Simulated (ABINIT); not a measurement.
# Several settings converged on CsBr (P4mm, 2 atoms in the cell)

```yaml
crystal:
  lattice:
    - [4.26855, 0.00000, 0.00000]
    - [0.00000, 4.26855, 0.00000]
    - [0.00000, 0.00000, 4.26855]
  atoms:
    - { symbol: Cs, position: [0.00000, 0.00000, 0.01171] }
    - { symbol: Br, position: [0.50000, 0.50000, 0.50000] }
```

Base method: PBE, PAW (JTH v2.0 PBE PAW) (plane waves; ABINIT).

Base settings: pseudos = [Cs.GGA_PBE-JTH.xml, Br.GGA_PBE-JTH.xml]; ecut = 21 Ha; pawecutdg = 42 Ha; pawxcdev = 0; occopt = 3; tsmear = 0.02 eV; ngkpt = 3 3 3; nshiftk = 1; shiftk = 0 0 0; potentials = JTH v2.0 PBE PAW.

**The setting tolerance**

The mesh stays at the base's, so the ladder's end is converged at best in this setting alone.

Only quantities that move along the ladder and can be compared are tabulated; the gap is left out on so coarse a mesh.

```csv
toldfe,largest difference of a force vector from the last step's (eV/Å)
0.0001 Ha,0.013
1e-05 Ha,0.001
1e-06 Ha,0.000
1e-07 Ha,0.000
1e-08 Ha,0.000
1e-09 Ha,0.000
1e-10 Ha,0.000
```

Coarsest toldfe that holds the forces within 0.005 eV/Å of the last step, with all finer ones: 1e-05 Ha; the step before is off by 0.013 eV/Å.

**The width of Fermi-Dirac smearing**

The mesh stays at the base's, so the ladder's end is converged at best in this setting alone.

Only quantities that move along the ladder and can be compared are tabulated; the gap is left out on so coarse a mesh.

| tsmear | free energy less the last step's (meV/atom) | pressure (GPa) |
|---|---|---|
| 1 eV | -196.31 | 2.05 |
| 0.5 eV | -5.06 | 1.28 |
| 0.2 eV | 0.00 | 1.24 |
| 0.1 eV | 0.00 | 1.24 |

Widest tsmear that holds the pressure within 0.2 GPa of the last step, with all finer ones: 0.5 eV; the step before is off by 0.80 GPa.

Widest tsmear that holds the free energy within 0.5 meV/atom of the last step, with all finer ones: 0.2 eV; the step before is off by 5.1 meV/atom.

On the base run: the starting cell has typed, rounded lattice constants, without a prior relaxation at this level. Its lattice was rescaled by up to half a per cent. One atom was moved a little off its site on purpose.

Left out of this page: 5 runs of the series outside the window shown, repeating another row's setting, or not comparable.
